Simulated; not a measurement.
**Habitual settings against a tight run: VB2Ru (P1, 8 atoms in the cell)**

Self-consistent single point.

```
CELL_PARAMETERS angstrom
      2.93185     0.00000     0.00000
      0.00000     4.33828     0.00000
      0.00000     0.00000     5.97233
ATOMIC_POSITIONS crystal
  V  0.48718 0.36022 0.31737
  V  0.50574 0.64435 0.82193
  B  0.05285 0.66917 0.53461
  B  0.00003 0.33841 0.02318
  B  0.49116 0.84969 0.48519
  B  0.49442 0.15577 0.95784
  Ru 0.00911 0.13587 0.67889
  Ru 0.95950 0.84652 0.18099
```

Level of theory: LDA (PW92), harder PAW files (source: dft) made with PBE (plane waves).

Base settings: basis.ecutwfc = 840 eV; kpoints.mp_grid.grid = 9 6 4; kpoints.mp_grid.shift = 0.5 0.5 0.5; hamiltonian.xc = lda; hamiltonian.pseudopotentials = {kind: paw, source: dft}; scf.occupations.method = methfessel_paxton; scf.occupations.width = 0.272 eV.

Tight run (finer mesh or higher cutoff; not a proven limit): basis.ecutwfc: 840 eV → 1175 eV; kpoints.mp_grid.grid: 9 6 4 → 13 9 6; scf.convergence.dr2_threshold: default (1e-07 eV) → 1e-09 eV. It gave Fermi level (on the code's own zero) 18.39 eV; pressure -10.22 GPa; largest force (vector length) 4.752 eV/Å.

Quick runs, as changes from the base:
- A: the base itself
- B: basis.ecutwfc: 840 eV → 420 eV; kpoints.mp_grid.grid: 9 6 4 → 2 2 2; scf.occupations.method: methfessel_paxton → fermi_dirac; scf.convergence.dr2_threshold: default (1e-07 eV) → 0.0001 eV
- C: basis.ecutwfc: 840 eV → 505 eV; kpoints.mp_grid.grid: 9 6 4 → 6 6 6; hamiltonian.xc: lda → pbesol; scf.occupations.method: methfessel_paxton → fermi_dirac; scf.occupations.width: 0.272 eV → 0.136 eV; scf.convergence.dr2_threshold: default (1e-07 eV) → 0.0001 eV [PBEsol]
- D: basis.ecutwfc: 840 eV → 590 eV; kpoints.mp_grid.grid: 9 6 4 → 8 8 8; hamiltonian.xc: lda → pbesol; scf.convergence.dr2_threshold: default (1e-07 eV) → 0.001 eV [PBEsol]
- E: basis.ecutwfc: 840 eV → 505 eV; kpoints.mp_grid.grid: 9 6 4 → 3 3 3
- F: basis.ecutwfc: 840 eV → 670 eV; kpoints.mp_grid.grid: 9 6 4 → 2 2 2; scf.occupations.method: methfessel_paxton → cold; scf.occupations.width: 0.272 eV → 0.5 eV

Energies are extrapolated to zero smearing width, which holds to low order in the width alone.

Dashes: time of B, C, E, F, under 30 s; energy of C, D, another energy zero.

† marks runs with another functional, U, potentials or spin treatment: their distance from the tight run is not a convergence error alone.

The count of work is k-points × plane waves × bands × iterations; it is no time. Core times come from one kind of shared machine and are given to one figure; runs under 30 s give none.

Pressures in the table are the program's without its Pulay estimate, at a fixed set of plane waves; the tight run's value above holds the estimate.

The starting cell comes from a database of computed structures (which also holds hypothetical and non-ambient phases and stackings), without a prior relaxation at this level. Its atoms were displaced at random from the sites of space group no. 26. Spin polarisation is off. In the base run, with a pressure of about -10 GPa the cell is away from its equilibrium volume at this level. In the base run, forces exceed 1 eV/Å.

| run | energy less tight (meV/atom) | pressure less tight (GPa) | largest miss in a force vector (eV/Å) | count of work / tight | core time / tight (rough) |
|---|---|---|---|---|---|
| A | 2.0 | 0.01 | 0.017 | 0.15 | 0.2 |
| B | 966.0 | -91.88 | 0.656 | 0.0017 | – |
| C† | – | -15.94 | 0.296 | 0.064 | – |
| D† | – | 1.56 | 0.262 | 0.14 | 0.3 |
| E | 218.6 | -24.74 | 0.269 | 0.0092 | – |
| F | -83.1 | -2.11 | 0.590 | 0.0045 | – |

Among the runs at the tight run's level, the energy misses run from 2.0 to 966.0 meV/atom.

Keys are those of the program.
